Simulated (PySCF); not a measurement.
Gas-phase reaction: 4 CH3SiCl3 ⇌ 3 SiCl4 + vinylsilane + H2 + 2 CH2

Computed with PySCF (xtb for GFN2) and rigid-rotor harmonic-oscillator thermochemistry at 1 bar. † marks an energy on the PBE0/def2-TZVP geometry and frequencies; other levels use their own. MP2 and CCSD(T) freeze the core. Open shells (unrestricted): CH2 (multiplicity 3); the rest are closed-shell singlets. GFN2 has no spin-polarisation term. MP2 isn't extrapolated to the basis-set limit. CCSD(T) isn't extrapolated to the basis-set limit.

| level | ΔH°(298 K), kJ |
|---|---|
| CCSD(T)/def2-SVP† | 1107 |
| GFN2-xTB | ___ |
| MP2/def2-SVP† | 1145 |
| PBE0/def2-TZVP | 1174 |
| r2SCAN/def2-TZVP† | ___ |

Question: What belongs in the gaps?

Answer: 
- GFN2-xTB, ΔH°(298 K), kJ: 1330
- r2SCAN/def2-TZVP†, ΔH°(298 K), kJ: 1140
